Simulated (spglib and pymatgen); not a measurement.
**Sm$_{2}$CoTe$_{2}$(SO$_{7}$)$_{2}$ structure problem**

Here is the system:

```
Sm2CoTe2(SO7)2
1.0
    5.37170     0.00000     0.00000
    0.53116     8.00714     0.00000
    2.43910     3.43882     7.14677
Sm Co Te S O
2 1 2 2 14
Direct
  0.91030   0.74890   0.98400
  0.08970   0.25110   0.01600
  0.00000   0.00000   0.50000
  0.47900   0.73200   0.65870
  0.52100   0.26800   0.34130
  0.22480   0.75390   0.25140
  0.77520   0.24610   0.74860
  0.08390   0.59680   0.25820
  0.91610   0.40320   0.74180
  0.12370   0.77690   0.42570
  0.87630   0.22310   0.57430
  0.50820   0.72590   0.21770
  0.49180   0.27410   0.78230
  0.17760   0.92240   0.08780
  0.82240   0.07760   0.91220
  0.24920   0.56600   0.89250
  0.75080   0.43400   0.10750
  0.72060   0.81020   0.74460
  0.27940   0.18980   0.25540
  0.24690   0.92310   0.66430
  0.75310   0.07690   0.33570
```

Problem. What is the symmetry of this crystal? Give space group, standard cell and sites.

Solution. Triclinic, point group -1, Pearson symbol aP21; the primitive cell holds 21 atoms. Sites, in one of the equivalent choices of origin:

Space group P-1 (No. 2); a = 5.3717 Å, b = 8.0247 Å, c = 8.2977 Å, α = 64.34°, β = 72.91°, γ = 86.20°

```csv
atom,site,symmetry,x,y,z
Sm,2i,1,0.0897,0.2511,0.0160
Co,1b,-1,0.0000,0.0000,0.5000
Te,2i,1,0.5210,0.2680,0.3413
S,2i,1,0.2248,0.7539,0.2514
O,2i,1,0.0839,0.5968,0.2582
O,2i,1,0.1237,0.7769,0.4257
O,2i,1,0.5082,0.7259,0.2177
O,2i,1,0.1776,0.9224,0.0878
O,2i,1,0.7508,0.4340,0.1075
O,2i,1,0.2794,0.1898,0.2554
O,2i,1,0.7531,0.0769,0.3357
```

Coordinates from mp-1190452 of the Materials Project (computed, not measured). (spglib and pymatgen; tolerance 0.01 Å.)
